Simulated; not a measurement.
# MgH2Se2: complex band structure, part 2 of 2

A new crystal, MgH2Se2: structure, gap and complex bands. It is built by putting Se for O in the MgH2O2 structure of space group C2, with the volume rescaled by atomic radii. The parent structure comes from the Materials Project.

PBE DFT, plane waves, PAW files (the session's first sound run).

So far, gap on the k-mesh (eV): step 3 (the bulk crystal and its band edges, PBE) 2.50; step 4 (complex bands, plane (001), k-mesh 6×6×4, PBE) 2.49; step 6 (PBE JTH, cutoff 900 eV) 2.50.

The structure was built from a prototype and need not be the compound's stable phase.

## Step 7: Complex bands at another level, cutoff 900 eV

This step: PBE DFT, plane waves, JTH PAW files; complex bands by layer matching along the plane's normal.

The complex bands at that level, over its own gap, at (0, 0) and (-0.1979, -0.1979).

input.yaml

```yaml
crystal:
  lattice:
    - [4.237819371, 0.0, 0.0]
    - [2.118909686, 3.667891895, 0.0]
    - [0.0, -0.023499647, 6.635247507]
  atoms:
    - { symbol: Mg, position: [0.9386416623, 0.0, 0.0] }
    - { symbol: H, position: [0.6063479736, 0.6641053756, 0.5843957813] }
    - { symbol: H, position: [0.2704533492, 0.3358946244, 0.4156042187] }
    - { symbol: Se, position: [0.6057671861, 0.6656376427, 0.8074458043] }
    - { symbol: Se, position: [0.2714048288, 0.3343623573, 0.1925541957] }
kpoints:
  mp_grid: { grid: [6, 6, 4] }
scf:
  occupations: { method: fixed }
hamiltonian:
  xc: pbe
  pseudopotentials: { kind: paw, source: jth }
output:
  eigenvalues: true
  transmission:
    leads: [[0, 0]]
    kpoints: [[0.0, 0.0], [-0.1979, -0.1979]]
    e_range: [-1.0, 3.49]
    de: 0.09
```

Started as:

```bash
dft run input.yaml --threads 2 --pin off --max-ram 4096MiB --backend cpu --events-out ev --progress --plain --runs-dir out
```

Elapsed: 55 s, on 2 threads of Arm Neoverse V2, shared host; peak memory 1.1 GiB; 1.8 min of CPU time.

Numbers from this step:

```
free energy                                               : -7109.5449 eV
Fermi energy                                              : 2.160 eV
gap on the k-mesh                                         : 2.497 eV
level to which the leads are filled                       : 1.248 eV from the Fermi level
decay constant at the filling level, zone centre          : 0.2845 Å⁻¹
decay constant at the filling level, slowest listed point : 0.2845 Å⁻¹
```

K parallel (0, 0); values up to 1.5 1/Å, a degenerate pair printed once or twice; energies at which all values exceed this have no row. Table of Im kz of the slowest decaying states by energy, zero at the highest filled level on the SCF mesh:

| energy (eV) | decay 1 (Å⁻¹) | decay 2 (Å⁻¹) | decay 3 (Å⁻¹) | decay 4 (Å⁻¹) |
| --- | --- | --- | --- | --- |
| -1.00 | 0.346 | 0.564 | 0.574 | 0.975 |
| -0.82 | 0.349 | 0.393 | 0.406 | 0.957 |
| -0.64 | 0.192 | 0.199 | 0.351 | 0.937 |
| -0.46 | 0.352 | 0.369 | 0.380 | 0.918 |
| -0.28 | 0.351 | 0.353 | 0.368 | 0.897 |
| -0.10 | 0.349 | 0.877 | 1.17 | 1.18 |
| -0.01 | 0.293 | 0.295 | 0.347 | 0.866 |
| 0.08 | 0.345 | 0.429 | 0.438 | 0.856 |
| 0.26 | 0.340 | 0.574 | 0.588 | 0.834 |
| 0.44 | 0.334 | 0.672 | 0.689 | 0.812 |
| 0.62 | 0.326 | 0.756 | 0.784 | 0.786 |
| 0.80 | 0.316 | 0.765 | 0.864 | 0.904 |
| 0.98 | 0.305 | 0.741 | 0.910 | 0.911 |
| 1.16 | 0.292 | 0.715 | 0.914 | 0.914 |
| 1.25 | 0.284 | 0.702 | 0.914 | 0.914 |
| 1.43 | 0.268 | 0.675 | 0.914 | 0.914 |
| 1.61 | 0.249 | 0.646 | 0.912 | 0.912 |
| 1.79 | 0.226 | 0.616 | 0.908 | 0.908 |
| 1.97 | 0.198 | 0.584 | 0.903 | 0.903 |
| 2.15 | 0.164 | 0.549 | 0.897 | 0.897 |
| 2.33 | 0.115 | 0.511 | 0.889 | 0.890 |
| 2.51 | 0.470 | 0.881 | 0.881 | 1.15 |
| 2.69 | 0.424 | 0.872 | 0.872 | 1.13 |
| 2.87 | 0.370 | 0.862 | 0.862 | 1.11 |
| 3.05 | 0.305 | 0.851 | 0.851 | 1.09 |
| 3.23 | 0.218 | 0.839 | 0.839 | 1.07 |
| 3.41 | 0.826 | 0.826 | 1.05 | - |

K parallel (-0.1979, -0.1979); values up to 1.5 1/Å, a degenerate pair printed once or twice; energies at which all values exceed this have no row. Table of Im kz of the slowest decaying states by energy, zero at the highest filled level on the SCF mesh:

| energy (eV) | decay 1 (Å⁻¹) | decay 2 (Å⁻¹) | decay 3 (Å⁻¹) | decay 4 (Å⁻¹) |
| --- | --- | --- | --- | --- |
| -1.00 | 0.126 | 0.184 | 0.312 | 1.09 |
| -0.82 | 0.280 | 0.358 | 1.07 | 1.37 |
| -0.64 | 0.280 | 0.290 | 0.391 | 1.05 |
| -0.46 | 0.337 | 0.346 | 0.380 | 1.03 |
| -0.28 | 0.322 | 0.372 | 0.380 | 1.01 |
| -0.10 | 0.0910 | 0.396 | 0.405 | 0.985 |
| -0.01 | 0.406 | 0.415 | 0.974 | 1.29 |
| 0.08 | 0.255 | 0.415 | 0.424 | 0.963 |
| 0.26 | 0.407 | 0.429 | 0.439 | 0.941 |
| 0.44 | 0.439 | 0.450 | 0.486 | 0.918 |
| 0.62 | 0.447 | 0.459 | 0.540 | 0.896 |
| 0.80 | 0.452 | 0.465 | 0.580 | 0.873 |
| 0.98 | 0.455 | 0.469 | 0.613 | 0.849 |
| 1.16 | 0.456 | 0.471 | 0.639 | 0.826 |
| 1.25 | 0.456 | 0.471 | 0.650 | 0.814 |
| 1.43 | 0.453 | 0.471 | 0.670 | 0.791 |
| 1.61 | 0.449 | 0.469 | 0.687 | 0.768 |
| 1.79 | 0.441 | 0.465 | 0.702 | 0.745 |
| 1.97 | 0.431 | 0.459 | 0.715 | 0.723 |
| 2.15 | 0.417 | 0.452 | 0.701 | 0.726 |
| 2.33 | 0.400 | 0.443 | 0.681 | 0.736 |
| 2.51 | 0.378 | 0.431 | 0.661 | 0.745 |
| 2.69 | 0.351 | 0.418 | 0.643 | 0.753 |
| 2.87 | 0.319 | 0.402 | 0.624 | 0.761 |
| 3.05 | 0.280 | 0.383 | 0.606 | 0.768 |
| 3.23 | 0.230 | 0.360 | 0.587 | 0.775 |
| 3.41 | 0.157 | 0.332 | 0.567 | 0.780 |

At the listed wavevectors the last open channel is at -0.01 eV and the next at +2.51 eV on the grid. At +1.25 eV, the grid energy nearest the filling level (the middle of the gap on the SCF mesh), the slowest state at the listed wavevectors decays with κ = 0.284 Å⁻¹, its amplitude falling by e over 3.5 Å; the first such run, plane (001), gave 0.285 Å⁻¹ over as many of its listed wavevectors.

## Step 8: A repeat with changed settings

This step: PBE DFT, plane waves, PAW files; complex bands by layer matching along the plane's normal; changed: kpoints.mp_grid.grid = [0, 6, 4], scf.max_iter = 75.

This run repeats an earlier one, its twin (the complex run, plane (001)), with two settings changed (kpoints.mp_grid.grid, scf.max_iter; files written aside). The setting was drawn as a possible misstep, on purpose. Where the input is shown as a difference, that is against the step before, not the twin.

Changes to input.yaml since step 7:

```diff
@@ -12,8 +12,8 @@
 kpoints:
-  mp_grid: { grid: [6, 6, 4] }
+  mp_grid: { grid: [0, 6, 4] }
 scf:
   occupations: { method: fixed }
+  max_iter: 75
 hamiltonian:
   xc: pbe
-  pseudopotentials: { kind: paw, source: jth }
 output:
@@ -22,3 +22,3 @@
     leads: [[0, 0]]
-    kpoints: [[0.0, 0.0], [-0.1979, -0.1979]]
+    kpoints: [[0.0, 0.0], [-0.1979, -0.1979], [0.5, 0.0]]
     e_range: [-1.0, 3.49]
```

The job ended after 0.05 s (2 threads; peak memory 0.073 GiB).

The run ended with an error.

The program's message: “Error: invalid value for `kpoints.mp_grid.grid`: each dimension must be in 1..=255”

The change that led to it: kpoints.mp_grid.grid = [0, 6, 4].

## Step 9: A repeat with changed settings

This step: PBE DFT, plane waves, PAW files; complex bands by layer matching along the plane's normal; changed: kpoints.mp_grid.kspacing = 0.3, scf.max_iter = 80.

This run repeats an earlier one, its twin (the complex run, plane (001)), with two settings changed (kpoints.mp_grid.kspacing, scf.max_iter; files written aside). The setting was drawn as a possible misstep, on purpose. Where the input is shown as a difference, that is against the step before, not the twin.

Changes to input.yaml since step 8:

```diff
@@ -12,6 +12,6 @@
 kpoints:
-  mp_grid: { grid: [0, 6, 4] }
+  mp_grid: { grid: [6, 6, 4], kspacing: 0.3 }
 scf:
   occupations: { method: fixed }
-  max_iter: 75
+  max_iter: 80
 hamiltonian:
```

The job ended after 0.05 s (2 threads; peak memory 0.073 GiB).

The run ended with an error.

The program's message: “Error: invalid value for `kpoints.mp_grid.kspacing`: mutually exclusive with `grid` — set one or the other”

The change that led to it: kpoints.mp_grid.kspacing = 0.3.

## Step 10: Outcome

```yaml
band_gap: 2.49 eV
least_decay_constant_at_mid_gap_normal_to_001: 0.285 Å⁻¹
least_decay_constant_at_mid_gap_normal_to_100: 0.192 Å⁻¹
least_decay_constant_jth_files: 0.284 Å⁻¹
```

What this shows: With PBE, the slowest decay at the wavevectors tried is κ = 0.192 Å⁻¹, normal to (100). Through such a film the transmission near mid-gap falls as exp(−2κd), a factor of ten every 6.0 Å. The decay depends on direction: 1.5 times faster normal to (001). A free electron under a barrier of half the gap would need a mass of 0.11 mₑ to decay at this rate. With JTH files the gap goes from 2.49 to 2.49 eV and the decay constant, over the first 2 listed wavevectors, from 0.285 to 0.284 Å⁻¹. The compound is made up by substitution; its stability against other phases and against distortions of the cell's symmetry was not tested. A semilocal functional narrows gaps, so real decay constants are likely larger.

[Logs are printed without paths, hosts, clocks, repeated set-up lines and the standing remarks that a program may print on its own settings, such as how far it seeks lower states.]

[Hosts, paths, dates, database ids (printed as entryN), source tags and the programs' standing remarks are cut or masked in the printed files.]

[New means built here by substitution; the compound itself may be known and measured.]
